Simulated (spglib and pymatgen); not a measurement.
# Er5BiAu2 structure problem

An unreduced description of a crystal follows.

```
Er5BiAu2
1.0
   -4.88359     7.08917    -0.12676
    0.27984     9.15538    -6.69879
   -8.60086    -0.01736    -0.38302
Au Bi Er
4 2 10
Direct
  0.73078   0.69268   0.66733
  0.00770   0.19268   0.39041
  0.45386   0.46960   0.94425
  0.73078   0.96960   0.66733
  0.73078   0.08114   0.16733
  0.73078   0.58114   0.16733
  0.14430   0.12438   0.97501
  0.23078   0.33114   0.16733
  0.00958   0.03790   0.66733
  0.00958   0.34558   0.66733
  0.23078   0.83114   0.16733
  0.45198   0.31670   0.66733
  0.31726   0.53790   0.35965
  0.70190   0.84558   0.97501
  0.75966   0.81670   0.35965
  0.45198   0.62438   0.66733
```

Question: Determine the space group and list the independent atoms.

Answer: Tetragonal, point group 4/mmm, Pearson symbol tI32; the primitive cell holds 16 atoms. Sites, in one of the equivalent choices of origin:

Space group I4/mcm (No. 140); a = b = 8.024 Å, c = 12.950 Å, α = β = γ = 90.00°

```csv
atom,site,symmetry,x,y,z
Er,4c,4/m..,0.0000,0.0000,0.0000
Er,16l,..m,0.3462,0.1538,0.1394
Bi,4a,422,0.0000,0.0000,0.2500
Au,8h,m.2m,0.1385,0.3615,0.0000
```

The structure is the DFT-relaxed one (GGA, GGA+U or r2SCAN) of Materials Project entry mp-1181438. Worked out with spglib and pymatgen to 0.01 Å.
